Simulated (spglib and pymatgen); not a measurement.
ZnCr2O4: a form to analyse

```cif
data_Cr16O32Zn8
_chemical_formula_sum 'Zn8 Cr16 O32'
_space_group_name_H-M_alt 'Fd-3m :1'
_space_group_IT_number 227
_space_group_name_Hall 'F 4d 2 3 -1d'
_cell_length_a 8.34414
_cell_length_b 8.34414
_cell_length_c 8.34414
_cell_angle_alpha 90.000
_cell_angle_beta 90.000
_cell_angle_gamma 90.000
loop_
_atom_site_label
_atom_site_type_symbol
_atom_site_symmetry_multiplicity
_atom_site_Wyckoff_symbol
_atom_site_fract_x
_atom_site_fract_y
_atom_site_fract_z
_atom_site_occupancy
Zn1 Zn 8 a 0.00000 0.00000 0.00000 1
Cr1 Cr 16 d 0.62500 0.62500 0.62500 1
O1 O 32 e 0.38658 0.38658 0.38658 1
```

Q: With the formal charges Zn +2, Cr +3, O -2, give the electrostatic site potentials and the Ewald energy per formula unit.

A: Ewald energy -228.69 eV per ZnCr2O4 (-22065 kJ/mol). Potentials: Zn (8a) -25.61 V, Cr (16d) -34.07 V, O (32e) 25.22 V (zero of potential: the cell average). This is the point-charge term alone, without repulsion, polarisation or covalency.

The structure is the DFT-relaxed one (GGA, GGA+U or r2SCAN) of Materials Project entry mp-19410. Analysis: spglib and pymatgen, 0.01 Å.
